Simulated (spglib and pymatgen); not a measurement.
Space group P2₁/c (No. 14); a = 10.250 Å, b = 9.134 Å, c = 14.387 Å, α = 90.00°, β = 90.42°, γ = 90.00°

```tsv
atom	site	symmetry	x	y	z
Cs	4e	1	0.4927	0.0583	0.1670
Eu	4e	1	0.0030	0.5277	0.3196
Eu	4e	1	0.2441	0.5737	0.0067
I	4e	1	0.2115	0.3408	0.1833
I	4e	1	0.7803	0.3133	0.2158
I	4e	1	0.4625	0.1751	0.4253
I	4e	1	0.0429	0.1622	0.4015
I	4e	1	0.2069	0.9539	0.0035
```

Task: List all atoms of the conventional cell.

Result: 32 atoms, in fractional coordinates:

| atom | x | y | z |
|---|---|---|---|
| Cs | 0.4927 | 0.0583 | 0.1670 |
| Cs | 0.4927 | 0.4417 | 0.6670 |
| Cs | 0.5073 | 0.5583 | 0.3330 |
| Cs | 0.5073 | 0.9417 | 0.8330 |
| Eu | 0.0030 | 0.5277 | 0.3196 |
| Eu | 0.0030 | 0.9723 | 0.8196 |
| Eu | 0.9970 | 0.0277 | 0.1804 |
| Eu | 0.9970 | 0.4723 | 0.6804 |
| Eu | 0.2441 | 0.5737 | 0.0067 |
| Eu | 0.2441 | 0.9263 | 0.5067 |
| Eu | 0.7559 | 0.0737 | 0.4933 |
| Eu | 0.7559 | 0.4263 | 0.9933 |
| I | 0.2115 | 0.1592 | 0.6833 |
| I | 0.2115 | 0.3408 | 0.1833 |
| I | 0.7885 | 0.6592 | 0.8167 |
| I | 0.7885 | 0.8408 | 0.3167 |
| I | 0.2197 | 0.6867 | 0.7842 |
| I | 0.2197 | 0.8133 | 0.2842 |
| I | 0.7803 | 0.1867 | 0.7158 |
| I | 0.7803 | 0.3133 | 0.2158 |
| I | 0.4625 | 0.1751 | 0.4253 |
| I | 0.4625 | 0.3249 | 0.9253 |
| I | 0.5375 | 0.6751 | 0.0747 |
| I | 0.5375 | 0.8249 | 0.5747 |
| I | 0.0429 | 0.1622 | 0.4015 |
| I | 0.0429 | 0.3378 | 0.9015 |
| I | 0.9571 | 0.6622 | 0.0985 |
| I | 0.9571 | 0.8378 | 0.5985 |
| I | 0.2069 | 0.5461 | 0.5035 |
| I | 0.2069 | 0.9539 | 0.0035 |
| I | 0.7931 | 0.0461 | 0.9965 |
| I | 0.7931 | 0.4539 | 0.4965 |

Structure: Materials Project mp-29613, relaxed with DFT. Worked out with spglib and pymatgen to 0.01 Å.
